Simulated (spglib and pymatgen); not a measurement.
# SmMnGe$_{2}$ in Cmcm

Space group Cmcm (No. 63); a = 4.412 Å, b = 16.139 Å, c = 4.472 Å, α = β = γ = 90.00°

```csv
atom,site,symmetry,x,y,z
Sm,4c,m2m,0.0000,0.1045,0.2500
Mn,4c,m2m,0.0000,0.3081,0.2500
Ge,4c,m2m,0.0000,0.4553,0.2500
Ge,4c,m2m,0.0000,0.7466,0.2500
```

Q: How many optical modes are there at Γ, of which symmetry, and which show in IR and Raman spectra?

A: Point group mmm, 8 atoms in the primitive cell, 24 modes. Γ = 4Ag + 4B1g + 4B3g + 4B1u + 4B2u + 4B3u. Acoustic: B1u + B2u + B3u. IR active: 3B1u + 3B2u + 3B3u. Raman active: 4Ag + 4B1g + 4B3g. Silent: none. (Labels as in phonopy's character tables, standard setting.)

Coordinates from mp-1095161 of the Materials Project (computed, not measured). By spglib and pymatgen, symprec 0.01 Å.
